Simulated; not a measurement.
**TaGe structure problem**

A model phase of TaGe is cubic.

Simulated powder pattern, Mo Kα, λ = 0.71073 Å (kinematic, ideal powder, no thermal factors, no anomalous dispersion; the 18 strongest lines at most, above 1 %, up to 2θ = 45°):

```json
[
 {"2θ (°)": "13.45", "I/Imax (%)": "32"},
 {"2θ (°)": "15.54", "I/Imax (%)": "100"},
 {"2θ (°)": "22.05", "I/Imax (%)": "80"},
 {"2θ (°)": "25.91", "I/Imax (%)": "18"},
 {"2θ (°)": "27.09", "I/Imax (%)": "30"},
 {"2θ (°)": "31.38", "I/Imax (%)": "14"},
 {"2θ (°)": "34.27", "I/Imax (%)": "8.2"},
 {"2θ (°)": "35.19", "I/Imax (%)": "39"},
 {"2θ (°)": "38.68", "I/Imax (%)": "29"},
 {"2θ (°)": "41.13", "I/Imax (%)": "6.3"},
 {"2θ (°)": "44.97", "I/Imax (%)": "8.5"}
]
```

**Question.** Index the lines and give the lattice centring and cell parameters.

**Answer.** With 1/d² = (h² + k² + l²)/a², the values of sin²θ stand in the ratios 3 : 4 : 8 : 11 : 12 : 16 : 19 : 20 : 24 : 27 : 32. Centring F, a = 5.257 Å, b = 5.257 Å, c = 5.257 Å, α = 90.00°, β = 90.00°, γ = 90.00°. Lines: 13.45° (111), 15.54° (200), 22.05° (220), 25.91° (311), 27.09° (222), 31.38° (400), 34.27° (331), 35.19° (420), 38.68° (422), 41.13° (511)+(333), 44.97° (440). The structure behind the pattern has space group Fm-3m (No. 225); the lines alone need not fix it.

Relaxed structure: PBE, not spin-polarised, no dispersion term. This is a model phase: the elements were set into a structure type, and it need not exist. By spglib and pymatgen, symprec 0.01 Å.
